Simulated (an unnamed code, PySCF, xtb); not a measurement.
Gas-phase reaction in SMILES: Fc1[c-]scc1 → Fc1c[c-]cs1
Geometries: B3LYP-D3(BJ)/def2-TZVP minima from the unnamed code. Unstable Hartree-Fock reference: Fc1c[c-]cs1.

Quantity: isomerisation energy (enthalpy at 298 K, with B3LYP-D3(BJ) rigid-rotor harmonic-oscillator terms from PySCF), in kcal/mol. Cores are frozen in the correlated levels unless marked. No spin-orbit coupling. Non-relativistic. Anions need diffuse functions: aug- sets have them; def2-D sets add few; the other sets have none. CBS(X,Y): correlation extrapolated as X^-3; Hartree-Fock from the larger set.

```json
[
 {"level": "GFN2-xTB", "program": "xtb", "isomerisation energy (kcal/mol)": "9.1"},
 {"level": "r2SCAN-D3(BJ)/def2-TZVPD", "program": "unnamed code + dftd3", "isomerisation energy (kcal/mol)": "(withheld)"},
 {"level": "B3LYP-D4/def2-TZVPD", "program": "unnamed code + dftd4", "isomerisation energy (kcal/mol)": "(withheld)"},
 {"level": "PBE0-D4/def2-TZVPD", "program": "unnamed code + dftd4", "isomerisation energy (kcal/mol)": "(withheld)"},
 {"level": "PBE-QIDH/def2-TZVPD", "program": "unnamed code", "isomerisation energy (kcal/mol)": "(withheld)"},
 {"level": "SCS-MP2/aug-cc-pV(Q+d)Z", "program": "unnamed code", "isomerisation energy (kcal/mol)": "18.2"},
 {"level": "CCSD(T) with core electrons (1s frozen past Ne)/cc-pwCVTZ", "program": "unnamed code", "isomerisation energy (kcal/mol)": "17.2"},
 {"level": "CCSD(T)/CBS(aug-cc-pV(T+d)Z,aug-cc-pV(Q+d)Z)", "program": "unnamed code", "isomerisation energy (kcal/mol)": "17.5"}
]
```

Question: Fill in the missing entries.

Answer: 
- r2SCAN-D3(BJ)/def2-TZVPD, isomerisation energy (kcal/mol): 16.6
- B3LYP-D4/def2-TZVPD, isomerisation energy (kcal/mol): 16.8
- PBE0-D4/def2-TZVPD, isomerisation energy (kcal/mol): 17.8
- PBE-QIDH/def2-TZVPD, isomerisation energy (kcal/mol): 18.7
